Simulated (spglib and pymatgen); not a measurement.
Cs2CeCl6: one structure

```cif
data_CeCl6Cs2
_chemical_formula_sum 'Cs2 Ce1 Cl6'
_space_group_name_H-M_alt 'P-3m1'
_space_group_IT_number 164
_space_group_name_Hall '-P 3 2"'
_cell_length_a 7.53086
_cell_length_b 7.53086
_cell_length_c 6.08917
_cell_angle_alpha 90.000
_cell_angle_beta 90.000
_cell_angle_gamma 120.000
loop_
_atom_site_label
_atom_site_type_symbol
_atom_site_symmetry_multiplicity
_atom_site_Wyckoff_symbol
_atom_site_fract_x
_atom_site_fract_y
_atom_site_fract_z
_atom_site_occupancy
Cs1 Cs 2 d 0.33333 0.66667 0.26418 1
Ce1 Ce 1 a 0.00000 0.00000 0.00000 1
Cl1 Cl 6 i 0.33513 0.16756 0.23878 1
```

Q: Which lines does a powder of this crystal give with Cu Kα radiation (λ = 1.54184 Å)?

A: Simulated powder pattern, Cu Kα, λ = 1.54184 Å (kinematic, ideal powder, no thermal factors, no anomalous dispersion; the 30 strongest lines at most, above 1 %, up to 2θ = 90°):

```tsv
2θ (°)	I/Imax (%)	hkl
14.55	9.3	(0001)
19.95	75	(0 1 -1 1)+(1 0 -1 1)
23.63	54	(1 1 -2 0)
27.86	8.2	(1 1 -2 1)
29.34	12	(0002)
31.11	100	(2 0 -2 1)+(0 2 -2 1)
32.45	26	(1 0 -1 2)+(0 1 -1 2)
39.44	27	(1 2 -3 1)+(2 1 -3 1)
40.54	34	(0 2 -2 2)+(2 0 -2 2)
41.54	13	(3 0 -3 0)
46.88	5.7	(1 0 -1 3)+(0 1 -1 3)
47.46	17	(2 1 -3 2)+(1 2 -3 2)
48.34	27	(2 2 -4 0)
51.12	6.2	(1 1 -2 3)
52.80	12	(3 1 -4 1)+(1 3 -4 1)
53.15	18	(0 2 -2 3)+(2 0 -2 3)
57.56	8.6	(2 2 -4 2)
58.61	15	(0 4 -4 1)+(4 0 -4 1)
58.94	5.9	(2 1 -3 3)+(1 2 -3 3)
59.44	9.2	(1 3 -4 2)+(3 1 -4 2)
64.09	6.4	(2 3 -5 1)+(3 2 -5 1)
64.87	8.1	(4 0 -4 2)+(0 4 -4 2)
65.60	6.6	(4 1 -5 0)
66.22	5.9	(1 1 -2 4)
70.07	5.8	(3 2 -5 2)+(2 3 -5 2)
74.67	6.6	(4 0 -4 3)+(0 4 -4 3)
79.31	12	(4 2 -6 1)+(2 4 -6 1)
81.27	11	(2 2 -4 4)
84.88	7.9	(2 4 -6 2)+(4 2 -6 2)
85.02	4.7	(2 0 -2 5)+(0 2 -2 5)
```

The structure is the DFT-relaxed one (GGA, GGA+U or r2SCAN) of Materials Project entry mp-1101094. Analysis: spglib and pymatgen, 0.01 Å.
